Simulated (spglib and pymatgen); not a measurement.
Simulated powder pattern, Fe Kα, λ = 1.93735 Å (kinematic, ideal powder, no thermal factors, no anomalous dispersion; the 14 strongest lines at most, above 1 %, up to 2θ = 90°):

| 2θ (°) | I/Imax (%) |
|---|---|
| 37.73 | 100 |
| 38.41 | 6.4 |
| 51.05 | 51 |
| 57.66 | 42 |
| 69.01 | 18 |
| 70.99 | 17 |
| 71.42 | 7.3 |
| 80.59 | 13 |
| 82.27 | 5.1 |

**Question.** To which candidate does the pattern belong?
(A) CrCl3, R-3, hexagonal axes (No. 148), a = b = 5.9961 Å, c = 17.8852 Å, α = β = 90.00°, γ = 120.00°
(B) CrB4, Immm (No. 71), a = 2.8497 Å, b = 4.7325 Å, c = 5.4598 Å, α = β = γ = 90.00°
(C) CrF6, R-3, hexagonal axes (No. 148), a = b = 4.8048 Å, c = 13.1077 Å, α = β = 90.00°, γ = 120.00°
(D) CrSb, P6₃/mmc (No. 194), a = b = 4.0176 Å, c = 5.8902 Å, α = β = 90.00°, γ = 120.00°

**Answer.** D, CrSb, P6₃/mmc (No. 194), a = b = 4.0176 Å, c = 5.8902 Å, α = β = 90.00°, γ = 120.00°

Other candidates: CrCl3, DFT-relaxed, Materials Project mp-567504; CrB4, DFT-relaxed, Materials Project mp-27710; CrF6, DFT-relaxed, Materials Project mp-1391848.

The structure is the DFT-relaxed one (GGA, GGA+U or r2SCAN) of Materials Project entry mp-1641. Worked out with spglib and pymatgen to 0.01 Å.
